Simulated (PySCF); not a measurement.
Gas-phase reaction: 3 BF2OH + 2 B ⇌ 2 BF3 + 3 BO + 3 H

Energies from PySCF, thermal terms from the rigid-rotor harmonic-oscillator model, ideal gas at 1 bar. † marks an energy on the PBE0/def2-TZVP geometry and frequencies; other levels use their own. CCSD(T) freezes the core. 6-31G* has spherical d functions here. Open shells (unrestricted): B (multiplicity 2), BO (multiplicity 2), H (multiplicity 2); the rest are closed-shell singlets. Spin-orbit splitting is ignored; it lowers the true energy and changes the entropy of B. B3LYP is the form with VWN-RPA correlation. BF2OH: computed as isolated molecules; such fragments, hydroxides, amides, oligomers or adducts are transient or little studied in the gas. CCSD(T) isn't extrapolated to the basis-set limit.

LDA/def2-TZVP† gives ΔH°(298 K) = 574 kJ.

Question: What do CCSD(T)/def2-SVP†, B3LYP/6-31G*, r2SCAN/def2-TZVP† give?

Answer: CCSD(T)/def2-SVP†: 481 kJ; B3LYP/6-31G*: 489 kJ; r2SCAN/def2-TZVP†: 481 kJ. For scale, ΔH°(298 K) is 574 kJ at this level, 570 kJ at ωB97M-V/def2-TZVP†, and runs from 126 to 582 kJ over the 20 levels computed.
